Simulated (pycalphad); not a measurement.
An equivalent pycalphad script:

```python
from pycalphad import Database, equilibrium, calculate, variables as v
import numpy as np
db = Database('COST507.tdb')
comps = ['ZN', 'CR', 'VA']
phases = ['BCC_A2', 'CRZN13', 'CRZN17', 'HCP_ZN', 'LIQUID']
eq = equilibrium(db, comps, phases, {v.X('CR'): 0.48, v.T: np.arange(1450, 349, -50), v.P: 101325, v.N: 1}, output=['HM', 'SM'])
```

Source of the numbers: pycalphad with the COST 507 light-alloy database (1999); pressure 1 atm. No gas phase is included, though pure Zn would boil below 1177 °C. These are 1990s assessments: newer ones move some temperatures and phases. Phase fractions are per mole of atoms. Kinetics are ignored, which matters at the lower temperatures.

Results at three of the temperatures:

```
T = 1400.00 K, P = 101325 Pa, N = 1 mol of atoms
G = -79961 J/mol, H = 40558 J/mol, S = 86.09 J/(mol K)  (SER reference)
chemical potentials (J/mol): Zn -96979, Cr -61525
phase             fraction      x(Zn)      x(Cr)
LIQUID              0.6066     0.8571     0.1429
BCC_A2              0.3934   3.25e-05     1.0000
```

```
T = 950.00 K, P = 101325 Pa, N = 1 mol of atoms
G = -44684 J/mol, H = 22539 J/mol, S = 70.76 J/(mol K)  (SER reference)
chemical potentials (J/mol): Zn -54610, Cr -33931
phase             fraction      x(Zn)      x(Cr)
LIQUID              0.5283     0.9843     0.0157
BCC_A2              0.4717   4.33e-05     1.0000
```

```
T = 850.00 K, P = 101325 Pa, N = 1 mol of atoms
G = -37788 J/mol, H = 19266 J/mol, S = 67.12 J/(mol K)  (SER reference)
chemical potentials (J/mol): Zn -46223, Cr -28650
phase             fraction      x(Zn)      x(Cr)
LIQUID              0.5241     0.9922     0.0078
BCC_A2              0.4759   4.67e-05     1.0000
```

Changes of the phase set, refined by bisection:

| T (°C) | phases above | phases below |
|---|---|---|
| 489 ± 1 | bcc + liquid | bcc + CRZN13 |

Database names, with the compositions (at.%) that they take in these runs: CRZN13: Zn 93 Cr 7. BCC_A2 is bcc.
